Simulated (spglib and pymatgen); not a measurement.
An unreduced description of a crystal follows.

```
Pr(BRu)2
1.0
    3.25346     0.00000     5.01846
   -3.25346    -9.15766    -5.01846
    6.50693     4.57883     5.01846
B Pr Ru
4 2 4
Direct
  0.52421   0.36509   0.65653
  0.91293   0.25381   0.65653
  0.27421   0.61509   0.65653
  0.16293   0.00381   0.65653
  0.59357   0.93445   0.65653
  0.84357   0.68445   0.65653
  0.93395   0.32099   0.92961
  0.50319   0.29791   0.38345
  0.75319   0.04791   0.38345
  0.68395   0.57099   0.92961
```

Question: Find the space group, the conventional cell and the occupied Wyckoff positions.

Answer: Orthorhombic, point group mmm, Pearson symbol oF40; the primitive cell holds 10 atoms. Sites, in one of the equivalent choices of origin:

Space group Fddd, origin choice 1 (No. 70); a = 6.5069 Å, b = 9.1577 Å, c = 10.0369 Å, α = 90.00°, β = 90.00°, γ = 90.00°

```tsv
atom	site	symmetry	x	y	z
Pr	8a	222	0.0000	0.0000	0.0000
B	16f	.2.	0.0000	0.3194	0.0000
Ru	16g	..2	0.0000	0.0000	0.3635
```

Coordinates from mp-975729 of the Materials Project (computed, not measured). By spglib and pymatgen, symprec 0.01 Å.
